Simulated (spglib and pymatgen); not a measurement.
## Na$_{2}$GaNiF$_{7}$ in Imma

Space group Imma (No. 74); a = 7.2317 Å, b = 10.3503 Å, c = 7.5222 Å, α = 90.00°, β = 90.00°, γ = 90.00°

```json
[
 {"atom": "Na", "site": "4c", "symmetry": ".2/m.", "x": "0.2500", "y": "0.2500", "z": "0.2500"},
 {"atom": "Na", "site": "4a", "symmetry": "2/m..", "x": "0.0000", "y": "0.0000", "z": "0.0000"},
 {"atom": "Ga", "site": "4b", "symmetry": "2/m..", "x": "0.0000", "y": "0.0000", "z": "0.5000"},
 {"atom": "Ni", "site": "4d", "symmetry": ".2/m.", "x": "0.2500", "y": "0.2500", "z": "0.7500"},
 {"atom": "F", "site": "4e", "symmetry": "mm2", "x": "0.0000", "y": "0.7500", "z": "0.1409"},
 {"atom": "F", "site": "8h", "symmetry": "m..", "x": "0.0000", "y": "0.0887", "z": "0.2725"},
 {"atom": "F", "site": "16j", "symmetry": "1", "x": "0.1966", "y": "0.1152", "z": "0.5634"}
]
```

Question: Decompose the zone-centre vibrations into irreducible representations and say which are IR or Raman active.

Answer: Point group mmm, 22 atoms in the primitive cell, 66 modes. Γ = 6Ag + 4B1g + 5B2g + 6B3g + 8Au + 14B1u + 12B2u + 11B3u. Acoustic: B1u + B2u + B3u. IR active: 13B1u + 11B2u + 10B3u. Raman active: 6Ag + 4B1g + 5B2g + 6B3g. Silent: 8Au. (Labels as in phonopy's character tables, standard setting.)

The structure is the DFT-relaxed one (GGA, GGA+U or r2SCAN) of Materials Project entry mp-558993. Worked out with spglib and pymatgen to 0.01 Å.
